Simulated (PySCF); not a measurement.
Gas-phase reaction: 2 AlCH3 + 2 C4H10 (isobutane) = 2 Al(CH3)3 + C4H8 (isobutene)

Computed with PySCF and rigid-rotor harmonic-oscillator thermochemistry at 1 bar. † marks an energy on the PBE0/def2-TZVP geometry and frequencies; other levels use their own. 6-31G* has spherical d functions here. All species are closed-shell singlets. B3LYP is the form with VWN-RPA correlation. Methyl groups turn as free rotors in Al(CH3)3. AlCH3: computed as isolated molecules; such fragments, hydroxides, amides, oligomers or adducts are transient or little studied in the gas. The harmonic model lacks anharmonicity and excited electronic states, which grow with temperature; levels with a mode under 35 cm⁻¹ are left out. Internal rotation in C4H10 (isobutane), C4H8 (isobutene) is treated as a harmonic vibration of one conformer, which makes the entropy rough.

ΔH° and ΔS° at 298 K: B3LYP/6-31G* -182 kJ, -80 J/K; B3LYP/def2-TZVP† -231 kJ, -80 J/K; HF/def2-TZVP† -202 kJ, -80 J/K.

Q: With the heat capacities included, give log10 K (1 bar) at 600, 1400, 1600, 1800, 2500 K from B3LYP/6-31G*, B3LYP/def2-TZVP†, HF/def2-TZVP†.

A: 
```csv
T (K),B3LYP/6-31G*,B3LYP/def2-TZVP†,HF/def2-TZVP†
600,11.8,16.1,13.6
1400,3.1,5.0,3.9
1600,2.3,4.0,3.0
1800,1.7,3.2,2.3
2500,0.2,1.3,0.7
```
